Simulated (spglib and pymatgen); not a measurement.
Space group C2/c (No. 15); a = 10.648 Å, b = 10.365 Å, c = 7.708 Å, α = 90.00°, β = 130.88°, γ = 90.00°

```csv
atom,site,symmetry,x,y,z
Rb,4e,2,0.0000,0.1940,0.7500
Tb,4e,2,0.0000,0.2298,0.2500
Mo,8f,1,0.3052,0.0014,0.2623
O,8f,1,0.3117,0.0774,0.0667
O,8f,1,0.2700,0.3428,0.3716
O,8f,1,0.0256,0.3926,0.4710
O,8f,1,0.1287,0.0758,0.1970
```

Q: What layers does a cut along (100) meet, and what is the surface unit cell?

A: Surface mesh 7.708 Å × 10.365 Å, angle 90.0°, area 79.90 Å². The stacking repeats (up to a lateral shift) every 4.026 Å. Layers (atoms within 0.1 Å grouped), per mesh:

```csv
layer,height (Å),atoms,formal charge,gap to next (Å)
1,0.00,O2,-4,0.51
2,0.51,O2 Mo2,+8,0.31
3,0.82,O2,-4,0.32
4,1.14,O2,-4,0.31
5,1.45,Mo2 O2,+8,0.51
6,1.95,O2,-4,0.83
7,2.78,O2,-4,0.21
8,2.99,Rb2 Tb2,+8,0.21
9,3.20,O2,-4,0.83
```

With formal charges Rb +1, Tb +3, Mo +6, O -2: the layers are charged, but a repeat unit that starts at layer 7 has no dipole, Tasker type II (non-polar for that cut).

Coordinates from mp-1209099 of the Materials Project (computed, not measured). Analysis: spglib and pymatgen, 0.01 Å.
